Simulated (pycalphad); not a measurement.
An equivalent pycalphad script:

```python
from pycalphad import Database, equilibrium, calculate, variables as v
import numpy as np
db = Database('COST507.tdb')
comps = ['W', 'AL', 'VA']
phases = ['AL12W', 'AL2W', 'AL4W', 'AL5W', 'AL77W23', 'AL7W3', 'BCC_A2', 'FCC_A1', 'LIQUID']
eq = equilibrium(db, comps, phases, {v.X('AL'): 0.2655, v.T: np.arange(3050, 499, -75), v.P: 101325, v.N: 1}, output=['HM', 'SM'])
```

All values are pycalphad results on the COST 507 light-alloy database (1999) (1 atm), not direct measurements. No gas phase is included, though pure Al would boil below 3050 K. These are 1990s assessments: newer ones move some temperatures and phases. Amounts are mole fractions of atoms. Diffusion is slow at the low end, where real alloys seldom reach equilibrium.

Results at three of the temperatures:

```
T = 2825.00 K, P = 101325 Pa, N = 1 mol of atoms
G = -201434 J/mol, H = 80793 J/mol, S = 99.90 J/(mol K)  (SER reference)
chemical potentials (J/mol): W -195472, Al -217928
phase             fraction       x(W)      x(Al)
BCC_A2              0.6218     0.9491     0.0509
LIQUID              0.3782     0.3816     0.6184
```

```
T = 2300.00 K, P = 101325 Pa, N = 1 mol of atoms
G = -151004 J/mol, H = 60940 J/mol, S = 92.15 J/(mol K)  (SER reference)
chemical potentials (J/mol): W -147086, Al -161844
phase             fraction       x(W)      x(Al)
BCC_A2              0.6948     0.9304     0.0696
LIQUID              0.3052     0.2885     0.7115
```

```
T = 1550.00 K, P = 101325 Pa, N = 1 mol of atoms
G = -86790 J/mol, H = 32046 J/mol, S = 76.67 J/(mol K)  (SER reference)
chemical potentials (J/mol): W -85417, Al -90587
phase             fraction       x(W)      x(Al)
BCC_A2              0.8299     0.8441     0.1559
AL4W                0.1701     0.2000     0.8000
```

Changes of the phase set, refined by bisection:

```csv
T (K),phases above,phases below
1925.7,bcc + liquid,AL2W + bcc
1602.6,AL2W + bcc,AL7W3 + bcc
1580.1,AL7W3 + bcc,AL77W23 + bcc
1571.1,AL77W23 + bcc,AL4W + bcc
```

Database names, with the compositions (at.%) that they take in these runs: AL2W: Al 67 W 33; AL4W: Al 80 W 20. BCC_A2 is bcc.
